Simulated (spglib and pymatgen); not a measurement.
**CaScSi$_{3}$HO$_{9}$ in P-1**

Space group P-1 (No. 2); a = 6.867 Å, b = 7.141 Å, c = 7.586 Å, α = 104.42°, β = 93.61°, γ = 91.84°

```json
[
 {"atom": "Ca", "site": "2i", "symmetry": "1", "x": "0.6566", "y": "0.0854", "z": "0.3315"},
 {"atom": "Sc", "site": "2i", "symmetry": "1", "x": "0.3512", "y": "0.4064", "z": "0.6430"},
 {"atom": "Si", "site": "2i", "symmetry": "1", "x": "0.1756", "y": "0.0900", "z": "0.2588"},
 {"atom": "Si", "site": "2i", "symmetry": "1", "x": "0.1434", "y": "0.5237", "z": "0.2784"},
 {"atom": "Si", "site": "2i", "symmetry": "1", "x": "0.3663", "y": "0.7402", "z": "0.0455"},
 {"atom": "H", "site": "2i", "symmetry": "1", "x": "0.0293", "y": "0.1610", "z": "0.6949"},
 {"atom": "O", "site": "2i", "symmetry": "1", "x": "0.3338", "y": "0.1279", "z": "0.4367"},
 {"atom": "O", "site": "2i", "symmetry": "1", "x": "0.3281", "y": "0.5795", "z": "0.4382"},
 {"atom": "O", "site": "2i", "symmetry": "1", "x": "0.4388", "y": "0.2400", "z": "0.8158"},
 {"atom": "O", "site": "2i", "symmetry": "1", "x": "0.0274", "y": "0.0232", "z": "0.7100"},
 {"atom": "O", "site": "2i", "symmetry": "1", "x": "0.0539", "y": "0.3693", "z": "0.6526"},
 {"atom": "O", "site": "2i", "symmetry": "1", "x": "0.6052", "y": "0.3263", "z": "0.1717"},
 {"atom": "O", "site": "2i", "symmetry": "1", "x": "0.1017", "y": "0.2885", "z": "0.2156"},
 {"atom": "O", "site": "2i", "symmetry": "1", "x": "0.2046", "y": "0.5948", "z": "0.0994"},
 {"atom": "O", "site": "2i", "symmetry": "1", "x": "0.2810", "y": "0.9618", "z": "0.0815"}
]
```

Do the factor-group analysis of the Γ-point phonons.

Point group -1, 30 atoms in the primitive cell, 90 modes. Γ = 45Ag + 45Au. Acoustic: 3Au. IR active: 42Au. Raman active: 45Ag. Silent: none. (Labels as in phonopy's character tables, standard setting.)

Structure: Materials Project mp-707027, relaxed with DFT. Analysis: spglib and pymatgen, 0.01 Å.
